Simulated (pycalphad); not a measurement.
**Phase fractions of Ti-80.49Nb (wt.%)**

CALPHAD calculation (pycalphad, COST 507 light-alloy database (1999)), 1 atm. These are 1990s assessments: newer ones move some temperatures and phases. Phase fractions are per mole of atoms. Diffusion is slow at the low end, where real alloys seldom reach equilibrium.

| T (K) | liquid | bcc | hcp |
|---|---|---|---|
| 2500 | 1.000 | - | - |
| 2400 | 0.365 | 0.635 | - |
| 850 | - | 1.000 | - |
| 750 | - | 0.775 | 0.225 |
| 650 | - | 0.711 | 0.289 |
| 550 | - | 0.691 | 0.309 |
